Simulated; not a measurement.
System: C₅H₁₁O (charge 0, doublet). It need not be the lowest isomer of its formula. SMILES: [CH2]CC(O)CC
Structure (B3LYP-D3(BJ)/def2-TZVP minimum search):
```xyz
17

C      2.5758     0.0860    -0.2629
C      1.2545     0.7480    -0.3853
C      0.0674    -0.1866    -0.1307
C     -1.2721     0.5224    -0.3158
C     -2.4731    -0.4056    -0.1687
O      0.1631    -0.7988     1.1575
H      2.6968    -0.7660     0.3905
H      3.4528     0.5094    -0.7319
H      1.1458     1.2074    -1.3738
H      1.1742     1.5890     0.3280
H      0.1265    -1.0271    -0.8279
H     -1.3361     1.3392     0.4137
H     -1.2827     0.9942    -1.3030
H     -2.4703    -0.8934     0.8061
H     -3.4104     0.1428    -0.2753
H     -2.4554    -1.1886    -0.9304
H      0.1381    -0.1017     1.8244
```
Charge 0, spin multiplicity 2.

Quantity: atomisation energy (electronic, to ground-state atoms); the coupled-cluster value holds the core correlation from cc-pwCVTZ, in kcal/mol. Cores are frozen in the correlated levels unless marked. Open shells are spin-unrestricted. No spin-orbit coupling. No relativistic terms. CBS(X,Y): correlation extrapolated as X^-3; Hartree-Fock from the larger set. [CCSD(T)-MP2]/basis is that difference in the basis named.

Level to compare with: RI-MP2/CBS(cc-pVTZ,cc-pVQZ)+[CCSD(T)-MP2]/cc-pVTZ plus the core term, 1593.7 kcal/mol. It is a level with limits of its own, and the differences hold the functionals' basis error too.

Q: Rank these functionals by how close they come to RI-MP2/CBS(cc-pVTZ,cc-pVQZ)+[CCSD(T)-MP2]/cc-pVTZ, closest first: PBE0/def2-TZVPD; BHLYP/def2-TZVPD; CAM-B3LYP/def2-TZVPD.

A: PBE0/def2-TZVPD (global hybrid, 1591.3 kcal/mol, difference -2.4), CAM-B3LYP/def2-TZVPD (range-separated hybrid, 1588.5 kcal/mol, difference -5.2), BHLYP/def2-TZVPD (global hybrid, 1539.6 kcal/mol, difference -54.1)
